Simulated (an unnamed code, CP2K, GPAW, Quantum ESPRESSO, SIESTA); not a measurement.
# HgRuO3 (P1, 5 atoms in the cell) computed with different codes at matched settings

Self-consistent single point, at a second geometry (lattice scaled by 0.98). First geometry:

```
CELL_PARAMETERS angstrom
      3.94433     0.00000     0.00000
      0.00000     3.94433     0.00000
      0.00000     0.00000     3.94433
ATOMIC_POSITIONS crystal
  Hg 0.02045 0.01935 0.02356
  Ru 0.50266 0.48474 0.50720
  O  0.48096 0.51607 0.99138
  O  0.00968 0.49085 0.48802
  O  0.48626 0.98899 0.48985
```

Shared settings, as the unnamed code writes them: kpoints.mp_grid.grid = 5 5 5; scf.occupations.method = fermi_dirac; scf.occupations.width = 0.136 eV. Potentials and cutoffs stand in the table.

```tsv
code	model	ΔF from the first geometry (meV/atom)	pressure (GPa)	largest force (eV/Å)	cutoff
Quantum ESPRESSO	PBEsol, GBRV 1.5 ultrasoft (PBESOL) pseudopotentials	-13.0	3.03	0.971	40 Ry
SIESTA	GGA PBEsol, numerical atomic orbitals TZP, PseudoDojo PBEsol standard norm-conserving potentials (rewritten from UPF to PSML)	-26.1	0.27	1.046	grid 300 Ry
unnamed code	PBEsol, PAW files made with PBE	-14.7	2.24	0.949	default
GPAW	PBEsol, GPAW PAW datasets PBEsol (made by gpaw-setup)	-17.7	–	0.885	950 eV
CP2K	PBEsol, GPW, DZVP-MOLOPT-SR-GTH basis, GTH-PBE potentials (GTH_POTENTIALS)	-3.1	5.62	1.019	grid 500 Ry
```

Size of the force on each atom (eV/Å): Sizes of forces hide their directions.

```tsv
code	Hg1	Ru2	O3	O4	O5
Quantum ESPRESSO	0.543	0.971	0.713	0.753	0.226
SIESTA	0.380	1.046	0.813	0.852	0.143
unnamed code	0.521	0.949	0.691	0.739	0.216
GPAW	0.513	0.885	0.618	0.701	0.228
CP2K	0.597	1.019	0.767	0.780	0.170
```

A dash marks a value that a program does not give, or that is left out as unsure.

On the unnamed code's run: spin-orbit coupling is off. Spin polarisation is off.

The spread over the programs that give each value: ΔF from the first geometry within 23.0 meV/atom; pressure within 5.35 GPa; largest force within 0.161 eV/Å.

SIESTA and CP2K use small atom-centred bases, whose incompleteness enters pressures, forces and empty levels differently from a plane-wave cutoff. The unnamed code's pressure is given at a fixed set of plane waves, as the other plane-wave codes print theirs; with its correction for the finite basis it is 2.76 GPa (the shift of 0.52 GPa shows how far the cutoff is from converged). The pressure of GPAW is left out: its cutoff lies under the one at which its stress was checked. In the pressure, SIESTA (by 2.36) and CP2K (by 2.99) lie more than 1 GPa from the median of the plane-wave programs. In the force vectors, SIESTA (by 0.305), GPAW (by 0.089) and CP2K (by 0.143) lie more than 0.08 eV/Å from the median of the plane-wave programs.

The starting cell comes from a database of computed structures (which also holds hypothetical and non-ambient phases and stackings), without a prior relaxation at this level. Its atoms were displaced at random from the sites of space group no. 221. For this run, on top of that: lattice scaled by 0.98.

Keys are those of the unnamed code.
